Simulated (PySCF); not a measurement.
Gas-phase reaction: 2 HBO2 + 2 OH + H2 → 2 B(OH)3

Method: PySCF energies plus ideal-gas RRHO corrections (1 bar). † marks an energy on the PBE0/def2-TZVP geometry and frequencies; other levels use their own. 6-31G* has spherical d functions here. Open shells (unrestricted): OH (multiplicity 2); the rest are closed-shell singlets. Spin-orbit splitting is ignored; it lowers the true energy and changes the entropy of OH. B3LYP is the form with VWN-RPA correlation.

LDA/def2-TZVP† gives ΔH°(298 K) = -1176 kJ.

### Question
What do PBE0/def2-QZVP†, B3LYP/def2-TZVP†, B3LYP/6-31G* give?

### Answer
PBE0/def2-QZVP†: -982 kJ; B3LYP/def2-TZVP†: -925 kJ; B3LYP/6-31G*: -922 kJ. For scale, ΔH°(298 K) is -1176 kJ at this level, -982 kJ at ωB97M-V/def2-TZVP†, and runs from -1176 to -770 kJ over the 20 levels computed.
